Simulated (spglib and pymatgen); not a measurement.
# YbGaPt: a form to analyse

```yaml
crystal:
  lattice:
    - [7.08072, 0.00000, 0.00000]
    - [0.00000, 4.32134, 0.00000]
    - [0.00000, 0.00000, 7.70945]
  atoms:
    - { symbol: Yb, position: [0.98319, 0.25000, 0.68821] }
    - { symbol: Yb, position: [0.01681, 0.75000, 0.31179] }
    - { symbol: Yb, position: [0.51681, 0.75000, 0.18821] }
    - { symbol: Yb, position: [0.48319, 0.25000, 0.81179] }
    - { symbol: Ga, position: [0.33803, 0.25000, 0.42466] }
    - { symbol: Ga, position: [0.66197, 0.75000, 0.57534] }
    - { symbol: Ga, position: [0.16197, 0.75000, 0.92466] }
    - { symbol: Ga, position: [0.83803, 0.25000, 0.07534] }
    - { symbol: Pt, position: [0.21240, 0.25000, 0.10576] }
    - { symbol: Pt, position: [0.78760, 0.75000, 0.89424] }
    - { symbol: Pt, position: [0.28760, 0.75000, 0.60576] }
    - { symbol: Pt, position: [0.71240, 0.25000, 0.39424] }
```

### Question
Give the reciprocal lattice vectors (with 2π) and the volume of the Brillouin zone.

### Answer
rows in 1/Å:
```
0.8874  0.0000  0.0000
0.0000  1.4540  0.0000
0.0000  0.0000  0.8150
```

Zone volume 1.052 Å⁻³.

### Question
How many irreducible k-points remain of a Γ-centred 6×10×6 mesh, with time reversal?

### Answer
96 of 360.

The structure is the DFT-relaxed one (GGA, GGA+U or r2SCAN) of Materials Project entry mp-864912. By spglib and pymatgen, symprec 0.01 Å.
